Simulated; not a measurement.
PBE against PBE0 for [Al(Me)2(OH2)]+. Each level is taken at its own relaxed geometries (where no basis is named, def2-TZVP; DFT functionals carry a dispersion term only where D3 is named).

The structure compared is the lowest at PBE0 among those that both levels reach and that pass the checks made (modes over 15 cm⁻¹, clear bonding, no singlet with degenerate open orbitals and, where defined, T1 under 0.022 for singlets or 0.03 for open shells and <S²> within 0.1 of the pure value). Its geometry at PBE0:

```xyz
12

Al     0.1016    -0.0873     0.0784
C      1.7526     0.0213    -0.8871
H      2.5249    -0.5754    -0.3952
H      2.1220     1.0498    -0.9467
H      1.6513    -0.3536    -1.9103
C     -0.8513    -0.7972     1.5809
H     -1.7029    -1.4104     1.2698
H     -1.2346    -0.0046     2.2312
H     -0.1971    -1.4294     2.1866
O     -1.1460     0.9860    -0.8823
H     -0.9501     1.4770    -1.6924
H     -2.0704     1.1239    -0.6328
```
Charge +1, spin multiplicity 1.

```
quantity                                                PBE  r2SCAN  B3LYP (VWN5)   PBE0  PBE − PBE0
----------------------------------------------------  -----  ------  ------------  -----  ----------
triplet above singlet (kcal/mol)                       69.5    68.8          72.3   72.2        -2.8
mean C–Al bond of the singlet (Å)                     1.927   1.913         1.922  1.916      +0.012
mean C–H bond of the singlet (Å)                      1.101   1.094         1.093  1.094      +0.007
mean O–Al bond of the singlet (Å)                     1.930   1.900         1.918  1.906      +0.025
mean O–H bond of the singlet (Å)                      0.978   0.970         0.971  0.967      +0.010
highest mode of the singlet (cm⁻¹)                     3706    3794          3781   3846        -140
harmonic zero-point energy of the singlet (kcal/mol)  58.98   60.43         60.46  60.80       -1.82
```

Energy differences are electronic, without zero-point terms. Open shells are unrestricted. Singlets are unrestricted at PBE, r2SCAN, B3LYP (VWN5), PBE0. Only some starts were tried; other isomers or loose complexes may lie lower. Modes are matched by rank, not by symmetry. The multiplicity alone is fixed; the levels may sit in different spatial states. 

PBE0 is itself an approximate functional, so these are differences between two approximations. Differences are taken before rounding.
Like structures have the same bonds, angles within 12° and torsions within 30°; open shells and d-metal species must also agree within 0.045 Å and 12 % in the top mode, and such a diatomic may not be both longer by over 0.015 Å and stiffer by over 3 % at one level, to screen out the grossest mismatches of electronic state.
Bonds are judged by distance (1.2 times the sum of covalent radii, 1.32 for bridging hydrogen, 1.5 where pieces are held stiffly; atoms across a flat four-ring of two O, N, S or halogen bridges, and doubly bridged s-block atoms, are not joined).
